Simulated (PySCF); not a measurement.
Gas-phase reaction: SiHCl + Si2H5 ⇌ SiCl + 2 SiH3

Energies from PySCF, thermal terms from the rigid-rotor harmonic-oscillator model, ideal gas at 1 bar. † marks an energy on the PBE0/def2-TZVP geometry and frequencies; other levels use their own. 6-31G* has spherical d functions here. Open shells (unrestricted): Si2H5 (multiplicity 2), SiCl (multiplicity 2), SiH3 (multiplicity 2); the rest are closed-shell singlets. Spin-orbit splitting is ignored; it lowers the true energy and changes the entropy of SiCl. B3LYP is the form with VWN-RPA correlation. SiHCl, Si2H5: computed as isolated molecules; such fragments, hydroxides, amides, oligomers or adducts are transient or little studied in the gas.

```tsv
level	ΔH°(298 K), kJ
B3LYP/def2-TZVP†	232
HF/6-31G*	163
HF/def2-TZVP†	…
M06-2X/def2-TZVP†	245
PBE/def2-SVP	244
PBE0/def2-QZVP†	…
PBE0/def2-SVP†	242
PBE0/def2-TZVP	243
LDA/def2-TZVP†	…
ωB97M-V/def2-TZVP†	261
ωB97X-V/def2-TZVP†	…
```

### Question
Some entries are withheld; supply them.

### Answer

- HF/def2-TZVP†, ΔH°(298 K), kJ: 159
- PBE0/def2-QZVP†, ΔH°(298 K), kJ: 243
- LDA/def2-TZVP†, ΔH°(298 K), kJ: 288
- ωB97X-V/def2-TZVP†, ΔH°(298 K), kJ: 261
